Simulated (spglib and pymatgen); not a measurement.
```cif
data_Ce6Ni18
_chemical_formula_sum 'Ce6 Ni18'
_space_group_name_H-M_alt 'P63/mmc'
_space_group_IT_number 194
_space_group_name_Hall '-P 6c 2c'
_cell_length_a 4.88683
_cell_length_b 4.88683
_cell_length_c 16.39471
_cell_angle_alpha 90.000
_cell_angle_beta 90.000
_cell_angle_gamma 120.000
loop_
_atom_site_label
_atom_site_type_symbol
_atom_site_symmetry_multiplicity
_atom_site_Wyckoff_symbol
_atom_site_fract_x
_atom_site_fract_y
_atom_site_fract_z
_atom_site_occupancy
Ce1 Ce 4 f 0.33333 0.66667 0.04178 1
Ce2 Ce 2 c 0.33333 0.66667 0.25000 1
Ni1 Ni 12 k 0.33238 0.16619 0.12706 1
Ni2 Ni 2 a 0.00000 0.00000 0.00000 1
Ni3 Ni 2 d 0.66667 0.33333 0.25000 1
Ni4 Ni 2 b 0.00000 0.00000 0.25000 1
```

Task: Do the factor-group analysis of the Γ-point phonons.

Result: Point group 6/mmm, 24 atoms in the primitive cell, 72 modes. Γ = 3A1g + A2g + 6B1g + B2g + 4E1g + 7E2g + A1u + 7A2u + B1u + 4B2u + 8E1u + 5E2u. Acoustic: A2u + E1u. IR active: 6A2u + 7E1u. Raman active: 3A1g + 4E1g + 7E2g. Silent: A2g + 6B1g + B2g + A1u + B1u + 4B2u + 5E2u. (Labels as in phonopy's character tables, standard setting.)

Structure: Materials Project mp-580354, relaxed with DFT. Worked out with spglib and pymatgen to 0.01 Å.
